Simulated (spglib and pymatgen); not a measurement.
Cs₂Pt₃Se₄: a form to analyse

```cif
data_Cs8Pt12Se16
_chemical_formula_sum 'Cs8 Pt12 Se16'
_space_group_name_H-M_alt 'Fmmm'
_space_group_IT_number 69
_space_group_name_Hall '-F 2 2'
_cell_length_a 6.69061
_cell_length_b 11.43454
_cell_length_c 14.12920
_cell_angle_alpha 90.000
_cell_angle_beta 90.000
_cell_angle_gamma 90.000
loop_
_atom_site_label
_atom_site_type_symbol
_atom_site_symmetry_multiplicity
_atom_site_Wyckoff_symbol
_atom_site_fract_x
_atom_site_fract_y
_atom_site_fract_z
_atom_site_occupancy
Cs1 Cs 8 i 0.00000 0.00000 0.35374 1
Pt1 Pt 8 e 0.25000 0.25000 0.00000 1
Pt2 Pt 4 a 0.00000 0.00000 0.00000 1
Se1 Se 16 m 0.00000 0.16765 0.11099 1
```

### Question
Which lines does a powder of this crystal give with Cu Kα radiation (λ = 1.54184 Å)?

### Answer
Simulated powder pattern, Cu Kα, λ = 1.54184 Å (kinematic, ideal powder, no thermal factors, no anomalous dispersion; the 30 strongest lines at most, above 1 %, up to 2θ = 90°):

```
2θ (°)  d (Å)  I/Imax (%)    hkl
------  -----  ----------  -----
12.53   7.065         100  (002)
16.58   5.345          17  (111)
19.98   4.444          19  (022)
24.39   3.650          35  (113)
26.65   3.345         8.4  (200)
27.67   3.224         9.0  (131)
30.97   2.887          35  (220)
31.29   2.859          18  (040)
33.07   2.709          45  (133)
33.53   2.673          29  (222)
33.83   2.650          15  (042)
37.01   2.429          24  (204)
38.22   2.355         8.1  (006)
40.35   2.236          20  (224)
40.60   2.222         9.5  (044)
42.03   2.150          18  (135)
45.71   1.985         6.6  (313)
46.16   1.966         6.3  (153)
49.98   1.825          29  (226)
50.19   1.818          14  (046)
51.27   1.782          13  (333)
51.76   1.766         8.2  (008)
54.73   1.677         7.8  (064)
54.89   1.673          10  (400)
55.49   1.656          20  (260)
57.13   1.612         9.1  (262)
57.97   1.591         7.1  (335)
61.55   1.507         7.6  (228)
77.56   1.231         8.2  (446)
79.31   1.208         9.7  (268)
```

Structure: Materials Project mp-14338, relaxed with DFT. By spglib and pymatgen, symprec 0.01 Å.
